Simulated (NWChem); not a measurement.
Molecule: C₄H₅, doublet; SMILES C=[C]C=C

```xyz
9

C     -0.1872    -1.8860     0.0000
C      0.1502    -0.6259     0.0000
C      0.5030     0.6806     0.0000
C     -0.3755     1.7643     0.0000
H     -0.3372    -2.4448    -0.9340
H     -0.3372    -2.4448     0.9340
H      1.5814     0.8910     0.0000
H     -1.4571     1.6144     0.0000
H      0.0070     2.7862     0.0000
```
Atoms are numbered in this order, from 1.

Computed with NWChem. Spin-unrestricted. In the optimisation the excess spin sits in a" (Cs, its own frame). Geometry: optimised at PBE0/def2-SVP, spin-unrestricted. No stability test was run on the SCF state. Level PBE0/def2-SVP: single points from the atomic guess with DIIS by default; each run changes one setting, and all converged runs end within 0.3 mHa of each other.

```
setting                           SCF iterations
--------------------------------  --------------
defaults                                      11
occupation smearing of 0.005 Ha               11
no level shifting                             11
level shift of 0.5 Ha throughout              15
DIIS on 3 Fock matrices                       12
```
